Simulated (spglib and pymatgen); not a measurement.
## SrHg3 structure problem

An unreduced description of a crystal follows.

```
CELL_PARAMETERS angstrom
      0.00000     0.00000    -6.86701
      6.79057    -9.93122     6.86701
      0.00000    -9.93122     6.86701
ATOMIC_POSITIONS crystal
  Hg 0.21980 0.43370 0.27141
  Hg 0.25890 0.89844 0.30667
  Hg 0.25793 0.15308 0.29219
  Hg 0.70109 0.65308 0.79219
  Hg 0.70109 0.17906 0.76621
  Hg 0.25793 0.67906 0.26621
  Hg 0.21980 0.39844 0.80667
  Hg 0.73922 0.89844 0.78699
  Hg 0.70012 0.39844 0.28699
  Hg 0.25890 0.93370 0.77141
  Hg 0.73922 0.93370 0.25173
  Hg 0.70012 0.43370 0.75173
  Sr 0.19642 0.17496 0.77031
  Sr 0.19642 0.65718 0.78809
  Sr 0.76260 0.15718 0.28809
  Sr 0.76260 0.67496 0.27031
```

Problem. Determine the space group and list the independent atoms.

Solution. Orthorhombic, point group mmm, Pearson symbol oP16; the primitive cell holds 16 atoms. Sites, in one of the equivalent choices of origin:

Space group Pnma (No. 62); a = 6.7906 Å, b = 9.9312 Å, c = 6.8670 Å, α = β = γ = 90.00°

```
atom  site  symmetry       x       y       z
----  ----  --------  ------  ------  ------
Sr      4c       .m.  0.0089  0.7500  0.0331
Hg      8d         1  0.2324  0.0098  0.2696
Hg      4c       .m.  0.4870  0.2500  0.0284
```

Structure: Materials Project mp-1189701, relaxed with DFT. Worked out with spglib and pymatgen to 0.01 Å.
